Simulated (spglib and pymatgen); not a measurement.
Space group I4/mmm (No. 139); a = 4.1740 Å, b = 4.1740 Å, c = 21.4742 Å, α = 90.00°, β = 90.00°, γ = 90.00°

```csv
atom,site,symmetry,x,y,z
K,4e,4mm,0.0000,0.0000,0.3151
K,2b,4/mmm,0.0000,0.0000,0.5000
Mn,4e,4mm,0.0000,0.0000,0.0983
F,2a,4/mmm,0.0000,0.0000,0.0000
F,8g,2mm.,0.0000,0.5000,0.0962
F,4e,4mm,0.0000,0.0000,0.1955
```

Question: Do the factor-group analysis of the Γ-point phonons.

Answer: Point group 4/mmm, 12 atoms in the primitive cell, 36 modes. Γ = 4A1g + B1g + 5Eg + 6A2u + B2u + 7Eu. Acoustic: A2u + Eu. IR active: 5A2u + 6Eu. Raman active: 4A1g + B1g + 5Eg. Silent: B2u. (Labels as in phonopy's character tables, standard setting.)

The structure is the DFT-relaxed one (GGA, GGA+U or r2SCAN) of Materials Project entry mp-554144. Worked out with spglib and pymatgen to 0.01 Å.
